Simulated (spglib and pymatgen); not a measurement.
Input:

```
KNb(CuSe2)2
1.0
    7.79359     0.00000     0.00000
    0.00000     9.61459     2.86369
    0.00000    -9.61459     2.86369
K Nb Cu Se
2 2 4 8
Direct
  0.75000   0.55614   0.92370
  0.25000   0.92370   0.55614
  0.25000   0.39069   0.60873
  0.75000   0.60873   0.39069
  0.25000   0.89351   0.10667
  0.75000   0.10667   0.89351
  0.50000   0.48373   0.48373
  0.00000   0.48373   0.48373
  0.25000   0.74326   0.74926
  0.75000   0.74926   0.74326
  0.49439   0.35760   0.14400
  0.50561   0.14400   0.35760
  0.00561   0.35760   0.14400
  0.99439   0.14400   0.35760
  0.75000   0.96242   0.54104
  0.25000   0.54104   0.96242
```

Problem. What is the symmetry of this crystal? Give space group, standard cell and sites.

Solution. Orthorhombic, point group mm2, Pearson symbol oS32; the primitive cell holds 16 atoms. Sites, in one of the equivalent choices of origin:

Space group Ama2 (No. 40); a = 7.794 Å, b = 19.229 Å, c = 5.727 Å, α = 90.00°, β = 90.00°, γ = 90.00°

| atom | site | symmetry | x | y | z |
|---|---|---|---|---|---|
| K | 4b | m.. | 0.2500 | 0.1838 | 0.7399 |
| Nb | 4b | m.. | 0.7500 | 0.1090 | 0.4997 |
| Cu | 4b | m.. | 0.7500 | 0.1066 | 0.0001 |
| Cu | 4a | ..2 | 0.0000 | 0.0000 | 0.4837 |
| Se | 4b | m.. | 0.2500 | 0.4970 | 0.2463 |
| Se | 8c | 1 | 0.0056 | 0.1068 | 0.2508 |
| Se | 4b | m.. | 0.2500 | 0.2893 | 0.2517 |

Coordinates from mp-6599 of the Materials Project (computed, not measured). By spglib and pymatgen, symprec 0.01 Å.
